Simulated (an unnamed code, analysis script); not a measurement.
## Free-standing square Co monolayer, spacing 3.0 Å: energy and field at fixed moment, checked by hand

For a free-standing square Co monolayer, spacing 3.0 Å, rebuild E(M) from the holding fields alone, and find where a free run should settle.

Main program and level: unnamed code; PBEsol, PAW set soft_1 (files made for PBE).

## 1. Set-up

The cell holds 1 atom: 1 Co. Cell: a = 3.000 Å, b = 3.000 Å, c = 14.000 Å, α = 90.0°, β = 90.0°, γ = 90.0°. An idealised lattice of chosen spacing, in vacuum. Vacuum lies along c.

## 2. One of the runs

input.yaml reads:

```yaml
crystal:
  lattice:
    - [3.0, 0.0, 0.0]
    - [0.0, 3.0, 0.0]
    - [0.0, 0.0, 14.0]
  atoms:
    - { symbol: Co, position: [0.0, 0.0, 0.5], spin: 0.26 }
magnetization:
  spin_polarized: true
  initial_magnetization: 0.26
  spin_locking: { lock_magnetization: hard }
kpoints:
  mp_grid: { grid: [18, 18, 1] }
hamiltonian:
  xc: pbesol
  pseudopotentials: { kind: paw, paw: { folder: soft_1 }, xc_functional: pbe }
scf:
  occupations: { method: fermi_dirac, width: 0.1 }
  max_iter: 120
  convergence: { dr2_threshold: 1.0e-08 }
  lower_state_search: "off"
basis:
  ecutwfc: 420.0
```

Run with:

```
$ dft run input.yaml --threads 1 --pin off --max-ram 2560MiB --backend cpu --events-out ev --progress --plain --runs-dir out
```

Numbers of over 12 decimals in the logs are rounded to 6 here.

The program printed:

```text
Engine: dft, aarch64-unknown-linux-gnu
Pseudopotentials: kind: paw
Pseudopotential: Co, paw, valence charge 17, recommended cutoff 420 eV (normal), soft_1/Co.paw
Functional definition: PBEsol
  exchange = pbesol_x
  correlation = pbesol_c
Crystal: 1 atoms, lattice volume = 126.000 Å³
Basis set: ecut = 420 eV, 2407 PW (Γ)
[...]
E_nonlocal   = 446.774441
  E_hartree    = 4235.407186
  E_xc         = -84.577320
  E_vxc        = -108.916595  (∫ρ·V_xc dr)
  E_paw        = -1547.411651  (= ΣΔE_a)
  E_vpaw       = -569.109789  (= ΣTr[D̂ρ^β])
  E_aug_tail   = -0.000018  (compensation charges beyond the density's cutoff)
  E_ewald      = 684.328437
  E_core_change = 0.188420  (= ΣΔE_core)
  E_smearing   = -0.297947  (= −TS)
  E_closure    = -0.000000  (closes the sum)
  Σ components = -5088.476353   (vs F -5088.476353, Δ=0.00e0)
[key lines of the parts left out:]
SCF converged after 23 iterations
Magnetization: 0.2600 μB (8.6300 up, 8.3700 down)
Free energy (F): -5088.476353 eV
Fermi energy:    -2.866838 (↑ -2.990892, ↓ -2.742784) eV
```

The job ended after 16 s (1 thread of Arm Neoverse V2, shared host; peak memory 0.46 GiB).

## 3. The table

The runs differ in the fixed total moment M alone. Energies count from a run without spin. The field is B = (E_F↑ − E_F↓)/2μB.

| M (μB a cell) | E (meV a cell) | B (T) |
| --- | --- | --- |
| 0.26 | -16.15 | -2143 |
| 0.52 | -64.21 | -4222 |
| 0.78 | -161.06 | -5867 |
| 1.04 | ? | -7700 |
| 1.3 | -445.82 | -7662 |
| 1.56 | -568.83 | -8640 |
| 1.82 | -699.58 | -8262 |
| 2.08 | -788.86 | -3233 |
| 2.34 | -786.66 | 3217 |
| 2.6 | -688.85 | 9947 |
| 2.86 | -504.76 | 14545 |

Wanted: E at M = 1.04 μB.

## 4. The relation

Moving δN electrons from the down to the up channel costs (E_F↑ − E_F↓) δN and raises M by 2 μB δN, so dE/dM = (E_F↑ − E_F↓)/2μB = B, and one tesla is 0.05788 meV per μB. Between neighbours the trapezoid rule gives ΔE ≈ ½ (B₁ + B₂) ΔM × 0.05788:

| from M | to M | ΔE by the rule (meV) | ΔE of the runs (meV) |
| --- | --- | --- | --- |
| 0.26 | 0.52 | -47.90 | -48.06 |
| 0.52 | 0.78 | -75.92 | -96.85 |
| 0.78 | 1.04 | -102.09 | ? |
| 1.04 | 1.3 | -115.60 | ? |
| 1.3 | 1.56 | -122.67 | -123.01 |
| 1.56 | 1.82 | -127.19 | -130.74 |
| 1.82 | 2.08 | -86.50 | -89.29 |
| 2.08 | 2.34 | -0.12 | 2.20 |
| 2.34 | 2.6 | 99.05 | 97.81 |
| 2.6 | 2.86 | 184.30 | 184.10 |

So E(1.04) ≈ -161.06 + ½ × (-5867 + -7700) × 0.26 × 0.05788 = -263.2 meV.

## 5. Where the field vanishes

B changes sign from negative to positive between 2.08 and 2.34 μB, a minimum of E. Linear interpolation puts B = 0 at M = 2.08 + 3233 × 0.26 / 6450 = 2.21 μB.

## 6. What came out

```json
{
 "predicted energy": "-263 meV",
 "computed energy": "-264 meV",
 "moment at B = 0, by hand and by a free run": "2.21 and 2.20 μB"
}
```

**Reading.** The rule predicts -263.2 meV, and the run gave -263.7 meV; the trapezoid rule takes B as linear between the points. A free run settled at 2.20 μB, against 2.21 μB by hand. Only parallel starts were used; spin–orbit coupling and spin fluctuations are left out. Energies are free energies at a smearing of 0.1 eV, and with partly filled levels differences shift, at times strongly, as the smearing goes to zero. The cell was taken as built, with atoms unrelaxed. In doubt: the program's search for lower states was switched off, so a lower magnetic state than those reached may exist.

[Logs and program files are shortened in this print: banners, set-up blocks, solver, clock and traceback lines can be left out without a mark of their own.]

[Logs are printed without paths, hosts, clocks, repeated set-up lines and the standing remarks that a program may print on its own settings, such as how far it seeks lower states.]

[Hosts, paths, dates, database ids (printed as entryN), source tags and the programs' standing remarks are cut or masked in the printed files.]
